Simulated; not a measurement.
# Lattice dynamics of SiSn2 (model cell, started as antifluorite), part 2 of 2

Wanted: phonon frequencies of SiSn2 (model cell, started as antifluorite) and what follows from them.

DFT PBE, scalar-relativistic, plane waves, PAW.

So far. Step 3 (Relaxing to small forces for the phonons): The forces vanish by symmetry and the pressure is 0.005 GPa, within the tolerances set. The cell now holds 26.46 Å³/atom. The relaxed cell has a = 6.822 Å (conventional setting).

The structure was built from a prototype and need not be the compound's stable phase.

## 4. Linear response at the zone centre

The zone centre comes first: it holds the modes that light can see, as far as symmetry allows. No field response is asked, since the mesh shows no gap.

input.yaml

```yaml
crystal:
  lattice:
    - [0.0, 3.4108900824, 3.4108900824]
    - [3.4108900824, 0.0, 3.4108900824]
    - [3.4108900824, 3.4108900824, 0.0]
  atoms:
    - { symbol: Si, position: [0.0, 0.0, 0.0] }
    - { symbol: Sn, position: [0.25, 0.25, 0.25] }
    - { symbol: Sn, position: [0.75, 0.75, 0.75] }
kpoints:
  mp_grid: { grid: [12, 12, 12] }
hamiltonian:
  xc: pbe
scf:
  occupations: { method: methfessel_paxton, width: 0.2 }
output:
  eigenvalues: true
phonons:
  method: dfpt
```

Command:

```
$ dft run input.yaml --threads 4 --pin off --max-ram 7168MiB --backend cpu --events-out ev --progress --plain --runs-dir out
```

Numbers of over 12 decimals in the logs are rounded to 6 here.

The program printed:

```text
zone centre: on kpoints.mp_grid the ground state, and the responses unless they are solved on pairs of k-points, stand on 163 of the mesh's 1728 k-points, reduced under 8 symmetry operations, with k and −k counted as one. Each operation leaves every solved displacement unchanged or reverses it
[...]
Crystal: 3 atoms, lattice volume = 79.366 Å³
Basis set: ecut = 420 eV, 1471 PW (Γ), exchange–correlation on 72×72×72 points (8 copies of the dense FFT grid, shifted against one another)
Bands: 20, of which v1, the nominal top of the filled ones, is band 16 counted from 1 (15 counted from 0)
Symmetry: 48 space group operations
k-points: 163 of 1728 (irreducible under 8 space group operations, time reversal used)
[...]
SCF iter   1: F=—  HF=-12683.322469 eV  |F-HF|=—  |Δ(HF+E_count)|=         —  Δρ=1.33e-3  dr2=1.29e-3  ethr=1.77e-3  ⟨swp⟩=5.5  Hψ=15648  notcnv=0
[...]
SCF iter   8: F=-12683.321696 eV  HF=-12683.321696 eV  |F-HF|=1.82e-12  |Δ(HF+E_count)|=  9.09e-12  S|Δr|=    0.00e0  Δρ=1.46e-8  dr2=1.40e-13  ethr=1.00e-12  ⟨swp⟩=6.1  Hψ=15450  notcnv=0
SCF 1 converged in 8 iterations: F = -12683.321696 eV  dr2 = 1.40e-13
[...]
DFPT response loops at Γ: preconditioner auto → Kerker (q_TF=auto, 2.345 Å⁻¹) (partly filled bands, converged f_vac=0.013); β = 1.00, the filter's whole step (`scf.mixing.beta` (0.50) is not read by the response loops under this deck's `scf.mixing.preconditioner`; to damp them name `kerker` or `kerker_dos`, under which they read `scf.mixing.beta`, and type it under 1.00, their step now; both keys bind the ground state too); Broyden in place of MSR1
SCF converged after 8 iterations
[...]
Free energy (F): -12683.321696 eV
[...]
Internal energy: -12683.322575 eV  (E = F + TS)
E sigma→0 (E₀):  -12683.321916 eV
Entropy (-TS):   0.000879 eV (0.293 meV/atom)
Fermi energy:    8.863261 eV
[...]
--- Band table (eV; the first three rows and the last of 163) ---
  k-point 0: bands = [... 12 lower, 6.3502, 7.7363, 7.7363, 7.7363, 7.8516, 7.8516, 7.8516, 12.6910]
  k-point 1: bands = [... 12 lower, 5.9388, 7.3947, 7.3947, 7.5269, 8.2172, 8.2172, 8.9501, 12.3745]
  k-point 2: bands = [... 12 lower, 5.4035, 7.0666, 7.0666, 7.9692, 8.5716, 8.5716, 10.2376, 12.0324]
  k-point 162: bands = [... 12 lower, 1.3005, 4.3697, 8.1911, 8.1911, 9.6103, 10.8027, 13.3382, 14.0202]
--- Phonons (Γ-DFPT): 2 representative perturbations + reference, on 163 of 1728 k-points (Σ response iterations 6) ---
  k mesh reduced under 8 symmetry operations, with k and −k counted as one. Each operation leaves every solved displacement unchanged or reverses it
  ASR residual: 1.715e-5 → 0.000e0 eV/Å²; symmetrization residual: 2.671e-6 eV/Å²
  ASR residual per site (eV/Å²): 5.97e-6 1.72e-5 1.72e-5
  Γ frequencies (cm⁻¹): 0.00 0.00 0.00 96.84 96.84 96.84 178.01 178.01 178.01
  non-analytic LO–TO correction: not included (Born effective charges unavailable; polar crystals: no LO–TO splitting at Γ)
```

Elapsed: 20 s, on 4 threads of Arm Neoverse V2, shared host; peak memory 1.1 GiB; 75 s of CPU time.

Reading the cycles: dr2 is the Hartree energy of the density residual (eV), the measure of convergence; HF is the Harris–Foulkes estimate of the energy, which meets the free energy F at convergence.

This step gave:

```
sum-rule residual before enforcement                    : 1.72e-5 eV/Å²
point group                                             : m-3m
highest optical mode at the zone centre (no LO-TO term) : 178.0 cm⁻¹
lowest optical zone-centre mode                         : 96.84 cm⁻¹
```

Patterns of degenerate modes are one choice out of their space. Modes at Γ, with each element's share of the kinetic energy:

```csv
mode,frequency (cm⁻¹),symmetry,Si %,Sn %
1,0.0,acoustic,11,89
2,0.0,acoustic,11,89
3,0.0,acoustic,11,89
4,96.8,T2g,0,100
5,96.8,T2g,0,100
6,96.8,T2g,0,100
7,178.0,T1u,89,11
8,178.0,T1u,89,11
9,178.0,T1u,89,11
```

Displacements in mode 4 (96.8 cm⁻¹), the largest set to 1:
```
Si1  0.00  0.00  0.00
Sn2  0.20  1.00 -0.67
Sn3 -0.20 -1.00  0.67
```

Displacements in mode 8 (178.0 cm⁻¹), the largest set to 1:
```
Si1  0.00  0.93  1.00
Sn2  0.00 -0.11 -0.12
Sn3  0.00 -0.11 -0.12
```

Before it was imposed, the acoustic sum rule was missed by 1.7e-5 eV/Å². Small misses are needed for a sound result but don't prove that mesh and cutoff are converged. The lowest optical mode is real, 96.8 cm⁻¹.

## 5. Response at finite wavevector

Stability and thermal properties need the whole zone. Linear response on a 4×4×4 q mesh gives force constants as far as a supercell of that size would.

input.yaml, as its differences from that of step 4:

```diff
@@ -19 +19,8 @@
   method: dfpt
+  qmesh: [4, 4, 4]
+  temperatures: { t_max: 1000, t_step: 50 }
+  qpath:
+    path:
+      - [[0.0, 0.0, 0.0], [0.5, 0.0, 0.5], [0.625, 0.25, 0.625]]
+      - [[0.375, 0.375, 0.75], [0.0, 0.0, 0.0], [0.5, 0.5, 0.5], [0.5, 0.25, 0.75], [0.5, 0.0, 0.5]]
+    npoints: 10
```

The program printed:

```text
Warning: phonons: the dynamical matrix that this run interpolates holds no multipole term above the dipole-dipole one, and a site of this crystal is no centre of inversion, so its interpolated transverse optical and acoustic branches and sound speeds can stay off near Gamma, and the density of states and the thermodynamics with them. What a run solves at a wave vector of phonons.qpoints, Gamma apart, where the deck admits one, is free of this, and under fd what a larger phonons.supercell samples
[...]
Crystal: 3 atoms, lattice volume = 79.366 Å³
Basis set: ecut = 420 eV, 1471 PW (Γ), exchange–correlation on 72×72×72 points (8 copies of the dense FFT grid, shifted against one another)
Bands: 20, of which v1, the nominal top of the filled ones, is band 16 counted from 1 (15 counted from 0)
Symmetry: 48 space group operations
k-points: 72 of 1728
[...]
SCF iter   1: F=—  HF=-12683.322483 eV  |F-HF|=—  |Δ(HF+E_count)|=         —  Δρ=1.32e-3  dr2=1.28e-3  ethr=1.77e-3  ⟨swp⟩=5.5  Hψ=6904  notcnv=0
[...]
SCF iter   8: F=-12683.321696 eV  HF=-12683.321696 eV  |F-HF|=1.09e-11  |Δ(HF+E_count)|=  7.28e-12  S|Δr|=    0.00e0  Δρ=1.25e-8  dr2=1.12e-13  ethr=1.00e-12  ⟨swp⟩=6.0  Hψ=6827  notcnv=0
SCF 1 converged in 8 iterations: F = -12683.321696 eV  dr2 = 1.12e-13
[...]
SCF iter   7: F=-12683.321696 eV  HF=-12683.321696 eV  |F-HF|=7.28e-12  |Δ(HF+E_count)|=  2.73e-11  S|Δr|=    0.00e0  Δρ=1.05e-7  dr2=7.71e-12  ethr=1.00e-12  ⟨swp⟩=2.0  Hψ=3512  notcnv=0
SCF 2 converged in 7 iterations: F = -12683.321696 eV  dr2 = 7.71e-12
phonons: the bands overlap, so this run is a metal and interpolates without the dipole-dipole term. If the crystal is really an insulator or semiconductor, its LO-TO splitting is missing
NSCF: frozen V_eff on 72 k-points
[...]
DFPT response loops at q = (0, 0, 0) (fractional): preconditioner auto → Kerker (q_TF=auto, 2.345 Å⁻¹) (partly filled bands, converged f_vac=0.013); β = 1.00, the filter's whole step (`scf.mixing.beta` (0.50) is not read by the response loops under this deck's `scf.mixing.preconditioner`; to damp them name `kerker` or `kerker_dos`, under which they read `scf.mixing.beta`, and type it under 1.00, their step now; both keys bind the ground state too); Broyden in place of MSR1
[...]
phonons.qmesh, q = [0.0000, 0.2500, -0.5000]: its response loops start from zero, take more passes and end by a threshold: the memory limit or budget leaves too little room for the subspace of the ground state's own states beside the solves, or none could be made (phonons.method)
[...]
SCF converged after 8 iterations
[...]
Free energy (F): -12683.321696 eV
[...]
Internal energy: -12683.322575 eV  (E = F + TS)
E sigma→0 (E₀):  -12683.321916 eV
Entropy (-TS):   0.000879 eV (0.293 meV/atom)
Fermi energy:    8.863261 eV
[...]
--- Band table (eV; the first three rows and the last of 72) ---
  k-point 0: bands = [... 12 lower, 6.3502, 7.7363, 7.7363, 7.7363, 7.8516, 7.8516, 7.8516, 12.6910]
  k-point 1: bands = [... 12 lower, 5.9388, 7.3947, 7.3947, 7.5269, 8.2172, 8.2172, 8.9501, 12.3745]
  k-point 2: bands = [... 12 lower, 5.4035, 7.0666, 7.0666, 7.9692, 8.5716, 8.5716, 10.2376, 12.0324]
  k-point 71: bands = [... 12 lower, 1.3005, 4.3697, 8.1911, 8.1911, 9.6103, 10.8027, 13.3382, 14.0202]
--- Phonons (Γ-DFPT): 2 representative perturbations + reference (Σ response iterations 6) ---
  ASR residual: 8.848e-6 → 0.000e0 eV/Å²; symmetrization residual: 1.869e-6 eV/Å²
  ASR residual per site (eV/Å²): 1.45e-6 8.85e-6 8.85e-6
  Γ frequencies (cm⁻¹): 0.00 0.00 0.00 96.84 96.84 96.84 178.01 178.01 178.01
--- Phonons (arbitrary-q DFPT): 8 irreducible q on the 4×4×4 mesh ---
  q = [0.0000, 0.0000, 0.0000] (star 1, of the zone-centre solve; hermiticity 1.28e-6, symmetrization 2.64e-12): -0.00 0.00 0.00 96.84 96.84 96.84 178.01 178.01 178.01
  q = [0.0000, 0.0000, 0.2500] (star 8, 2 solved perturbations on 936 of 1728 k-point pairs; hermiticity 2.74e-6, symmetrization 8.20e-12): 21.05 21.05 58.08 74.96 89.16 89.16 167.46 167.46 170.13
[...]
q = [0.0000, 0.2500, 0.2500] (star 6, 4 solved perturbations in 1608 linear systems a pass and spin channel, the states on 510 of 1728 k-point pairs; hermiticity 2.69e-6, symmetrization 1.78e-12): -10.76 -10.76 71.52 78.79 78.79 80.61 155.56 155.56 157.65
[...]
sum rule: each row above includes the acoustic sum rule's correction from the zone centre's row sums; it moved no ω² by more than (0.14 cm⁻¹)²
  mesh force constants: q→R imaginary residual 4.70e-18; ASR residual 8.848e-6 → 0.000e0 eV/Å²; symmetrization residual 3.109e-15 eV/Å²
  interpolated dispersion: 62 rows × 9 modes
  density of states and harmonic sums: on the 16×16×16 q-mesh, interpolated from the force constants of a 4×4×4 supercell (no non-analytic term)
  largest difference from the sums on the solved wave vectors: F 9.75e-2 eV, S 1.19e-4 and C_V 2.17e-5 eV/K
  zero-point energy: 0.050551 eV/cell   skipped modes (ω ≤ 0): 31, of them read as no rigid motion or as one in doubt: 28 (1.729e-1 modes/cell left out, lowest -17.64 cm⁻¹)   left out of the sums: 1.93e-2 of the cell's modes: C_V's classical limit lies that fraction below 3 k_B per atom; for a crystal, a wire or a layer, F and S can be off by more, and a phonons.interpolated_qmesh denser along its periods is the remedy for the sampling
```

It took 15 min on 4 threads; peak memory 5.2 GiB.

Numbers from this step:

* sum-rule residual before enforcement: 8.85e-6 eV/Å²
* lowest frequency on the path: -17.37 cm⁻¹
* highest frequency on the path or at a solved wavevector: 178.0 cm⁻¹
* lowest mode on the q mesh (acoustic modes at Γ apart): -17.64 cm⁻¹

Frequencies (cm⁻¹) solved at each irreducible wavevector; negative means imaginary. Frequencies by wavevector, by row:

```csv
q in reciprocal lattice units,star,mode 1,mode 2,mode 3,mode 4,mode 5,mode 6,mode 7,mode 8,mode 9
0 0 0,1,0,0,0,96.8,96.8,96.8,178,178,178
0 0 0.25,8,21.1,21.1,58.1,75,89.2,89.2,167.5,167.5,170.1
0 0 -0.5,4,34.2,34.2,54.3,79.8,79.8,85.3,151.9,157.9,157.9
0 0.25 0.25,6,-10.8,-10.8,71.5,78.8,78.8,80.6,155.6,155.6,157.7
0 0.25 -0.5,24,18.7,34,48.8,66.2,69.2,88.2,155.6,163.2,168.1
0 0.25 -0.25,12,-17.6,25.5,53.9,68,81.6,85.7,156.3,165.4,170.8
0 -0.5 -0.5,3,50.5,53.6,53.6,54.4,54.4,94.4,153.9,153.9,160.4
0.25 -0.5 -0.25,6,30.1,40.8,44.6,44.6,54.4,94.8,159.2,162.4,162.4
```

Interpolated from a 4×4×4 q mesh. The phonon branches at the labelled points (cm⁻¹):

```csv
point,branch 1,branch 2,branch 3,branch 4,branch 5,branch 6,branch 7,branch 8,branch 9
Γ,0,0,0,97,97,97,178,178,178
halfway,-11,-11,72,79,79,81,156,156,158
X,50,54,54,54,54,94,154,154,160
halfway,45,51,52,52,57,93,157,159,160
U,31,44,47,47,64,93,162,162,164
jump to K,31,44,47,47,64,93,162,162,164
halfway,-12,25,68,70,78,89,161,165,170
Γ,0,0,0,97,97,97,178,178,178
halfway,21,21,58,75,89,89,168,168,170
L,34,34,54,80,80,85,152,158,158
halfway,21,31,46,64,71,91,158,165,166
W,30,41,45,45,54,95,159,162,162
halfway,45,45,50,50,55,93,158,159,162
X,50,54,54,54,54,94,154,154,160
```

The phonon branches as a text plot (rows in cm⁻¹):

```
    174 |****                **** ***********
    166 |   ***         ************       ****     **********
    158 |    *************  *****              ******************
    150 |       **                               **
    141 |
    133 |
    125 |
    117 |
    109 |
    101 |**                          ***
     93 | ***     ***********   ******  *****        ************
     84 |    *** *           *** ***      ** ********
     76 |      **           ******          * ** *****
     68 |      * ***       * ** *            *       ****
     60 |    **  ****  **** *  * *          ****      ** *
     52 |   *       *****  * **   **       *    ******  * *******
     44 |           *  ******             *           *********
     36 |  *      **     * *        *           ******      *
     27 |                 * ******       *    **   ** ******
     19 | *      *         *      ****    ****       ***
     11 |                         ****  **
      3 |****                        ****
     -5 |    ** *                *
    -13 |      *            *****
         Γ           X  U|K            Γ         L        W     X
```

The phonon density of states has structure finer than the step of the table below, so its rows give means over 10 cm⁻¹, whole bins alone (the curve runs from -17 to 179 cm⁻¹). Peaks (cm⁻¹: height): 25.0: 0.0788, 73.0: 0.108, 93.0: 0.115, 165.0: 0.303.

Tetrahedra on a 16×16×16 mesh, mean over bins of 2 cm-1. Interpolated from a 4×4×4 q mesh. Table of phonon density of states by wavenumber; means over each step:

wavenumber (cm⁻¹), phonon density of states (1/cm⁻¹/cell) and a bar:
```
      -10      0.009 ##
        0      0.012 ##
       10      0.027 ####
       20      0.060 ##########
       30      0.067 ###########
       40      0.037 ######
       50      0.066 ###########
       60      0.069 ############
       70      0.083 ##############
       80      0.081 ##############
       90      0.086 ##############
      100      0.003 
      110      0.000 
      120      0.000 
      130      0.000 
      140      0.000 
      150      0.024 ####
      160      0.179 ##############################
      170      0.096 ################
```

Phonopy on the run's constants, 15x15x15 mesh, Gaussian sigma 2.0 cm-1. Interpolated from a 4×4×4 q mesh. Partial phonon density of states against wavenumber; read off at these points; values in 1/cm⁻¹/cell:

```csv
wavenumber (cm⁻¹),Si,Sn
-25.0,0,0
-20.0,9.1e-5,4.4e-4
-15.0,0.00105,0.00525
-10.0,0.00233,0.0121
-5.0,0.0019,0.00984
0.0,3.0e-4,0.00154
5.0,0.00257,0.0145
10.0,0.00375,0.0209
15.0,0.00711,0.0359
20.0,0.00993,0.0485
25.0,0.0138,0.0613
25.6,0.0140,0.0615
30.0,0.0143,0.0550
35.0,0.00828,0.0340
40.0,0.00428,0.0274
45.0,0.00507,0.0582
50.0,0.00612,0.0614
55.0,0.00561,0.0583
60.0,0.00498,0.0572
65.0,0.00536,0.0713
70.0,0.00398,0.0795
75.0,0.00340,0.0857
80.0,0.00225,0.0806
85.0,0.00146,0.0744
90.0,7.6e-4,0.0883
90.7,6.5e-4,0.0902
95.0,1.2e-4,0.0468
100.0,0,0.00106
105.0,0,0
110.0,0,0
115.0,0,0
120.0,0,0
125.0,0,0
130.0,0,0
135.0,0,0
140.0,0,0
145.0,2.1e-5,1.4e-6
150.0,0.00974,0.00150
155.0,0.0938,0.0177
160.0,0.130,0.0292
164.2,0.187,0.0464
165.0,0.183,0.0451
170.0,0.0640,0.0137
175.0,0.00948,0.00132
180.0,8.0e-4,9.8e-5
185.0,0,0
```

Symmetry leaves 8 wavevectors to solve. The lowest mode among them, the acoustic zeros apart, lies at q = (0, 0.25, -0.25) and is imaginary, 17.6i cm⁻¹, so the energy falls along it.

## 6. Another isotope, element Si, natural mass 28.085 amu

An isotope changes the mass and not the force constants, so no new electronic calculation is needed; the shifts show which modes move this element.

The same force constants with the mass of Si changed from 28.085 to 29.974 u (phonopy, no LO-TO term). Both lists are sorted by frequency; levels can cross, so a row need not hold one and the same mode. Modes under 3 cm⁻¹ are left out. Isotope shifts, by row:

```csv
q,rank,natural mass (cm⁻¹),changed mass (cm⁻¹)
0 0 0,4,96.84,96.84
0 0 0,5,96.84,96.84
0 0 0,6,96.84,96.84
0 0 0,7,178,172.9
0 0 0,8,178,172.9
0 0 0,9,178,172.9
0 0 0.25,1,21.05,20.96
0 0 0.25,2,21.05,20.96
0 0 0.25,3,58.08,57.87
0 0 0.25,4,74.96,74.86
0 0 0.25,5,89.16,89.11
0 0 0.25,6,89.16,89.11
0 0 0.25,7,167.5,162.9
0 0 0.25,8,167.5,162.9
0 0 0.25,9,170.1,165.5
0 0 -0.5,1,34.21,33.96
0 0 -0.5,2,34.21,33.96
0 0 -0.5,3,54.27,54.04
0 0 -0.5,4,79.76,79.76
0 0 -0.5,5,79.76,79.76
0 0 -0.5,6,85.31,85.31
0 0 -0.5,7,151.9,147.7
0 0 -0.5,8,157.9,154
0 0 -0.5,9,157.9,154
0 0.25 0.25,1,-10.76,-10.7
0 0.25 0.25,2,-10.76,-10.7
0 0.25 0.25,3,71.52,71.37
0 0.25 0.25,4,78.79,78.68
0 0.25 0.25,5,78.79,78.68
0 0.25 0.25,6,80.61,80.61
0 0.25 0.25,7,155.6,151.6
0 0.25 0.25,8,155.6,151.6
0 0.25 0.25,9,157.7,152.9
```

A mode of this element alone would shift by -3.20 %. The highest zone-centre frequency without the field goes from 178.0 to 172.9 cm⁻¹ (-2.9 %). The product of the frequency ratios over all optical modes at Γ is 0.917; the product rule, (m/m′)^(3k/2) (M′/M)^(3/2) with k = 1 such atoms and M the mass of the cell, gives 0.917.

## 7. Isotope substitution, element Sn, natural mass 118.71 amu

The same for Sn, from 118.71 to 123.91 u.

The same force constants with the mass of Sn changed from 118.710 to 123.905 u (phonopy, no LO-TO term). Both lists are sorted by frequency; levels can cross, so a row need not hold one and the same mode. Modes under 3 cm⁻¹ are left out. Isotope shifts, by row:

```csv
q,rank,natural mass (cm⁻¹),changed mass (cm⁻¹)
0 0 0,4,96.84,94.79
0 0 0,5,96.84,94.79
0 0 0,6,96.84,94.79
0 0 0,7,178,177.6
0 0 0,8,178,177.6
0 0 0,9,178,177.6
0 0 0.25,1,21.05,20.67
0 0 0.25,2,21.05,20.67
0 0 0.25,3,58.08,56.98
0 0 0.25,4,74.96,73.44
0 0 0.25,5,89.16,87.31
0 0 0.25,6,89.16,87.31
0 0 0.25,7,167.5,166.9
0 0 0.25,8,167.5,166.9
0 0 0.25,9,170.1,169.6
0 0 -0.5,1,34.21,33.65
0 0 -0.5,2,34.21,33.65
0 0 -0.5,3,54.27,53.26
0 0 -0.5,4,79.76,78.07
0 0 -0.5,5,79.76,78.07
0 0 -0.5,6,85.31,83.51
0 0 -0.5,7,151.9,151.5
0 0 -0.5,8,157.9,157.2
0 0 -0.5,9,157.9,157.2
0 0.25 0.25,1,-10.76,-10.57
0 0.25 0.25,2,-10.76,-10.57
0 0.25 0.25,3,71.52,70.09
0 0.25 0.25,4,78.79,77.18
0 0.25 0.25,5,78.79,77.18
0 0.25 0.25,6,80.61,78.9
0 0.25 0.25,7,155.6,154.9
0 0.25 0.25,8,155.6,154.9
0 0.25 0.25,9,157.7,157.4
```

A mode of this element alone would shift by -2.12 %. The highest zone-centre frequency without the field goes from 178.0 to 177.6 cm⁻¹ (-0.2 %). The product of the frequency ratios over all optical modes at Γ is 0.932; the product rule, (m/m′)^(3k/2) (M′/M)^(3/2) with k = 2 such atoms and M the mass of the cell, gives 0.932.

## 8. Results

```json
{"space group after relaxation (within 0.01 Å)": "Fm-3m", "volume per atom": "26.5 Å³", "electronic character": "no gap on this mesh", "highest optical mode at the zone centre (no LO-TO term)": "178 cm⁻¹", "lowest optical zone-centre mode": "96.8 cm⁻¹", "lowest mode on the q mesh (acoustic modes at Γ apart)": "-17.6 cm⁻¹", "highest frequency on the path or at a solved wavevector": "178 cm⁻¹", "imaginary modes on the 4×4×4 q mesh": "yes"}
```

In words: Modes are clearly imaginary (beyond 10i cm⁻¹) at 2 of the 8 irreducible wavevectors, most at q = (0, 0.25, -0.25) (17.6i cm⁻¹), so this structure is not a minimum of the energy. The optical modes at Γ span 97 to 178 cm⁻¹. The highest mode in this list at Γ, 178.0 cm⁻¹, is mostly motion of Si (89 % of the kinetic energy). With no gap, or one that is small against the smearing, the frequencies hang on the k mesh and the smearing, most of all near Kohn anomalies. Spin-orbit coupling is left out, which can matter for the heavy elements here. The starting cell was built on a prototype and not taken from a measurement, so the phase need not exist. These are harmonic frequencies at zero temperature: anharmonic shifts, linewidths and thermal expansion are left out.

[Logs are printed without paths, hosts, clocks, repeated set-up lines and the standing remarks that a program may print on its own settings, such as how far it seeks lower states.]

[Hosts, paths, dates, database ids (printed as entryN), source tags and the programs' standing remarks are cut or masked in the printed files.]
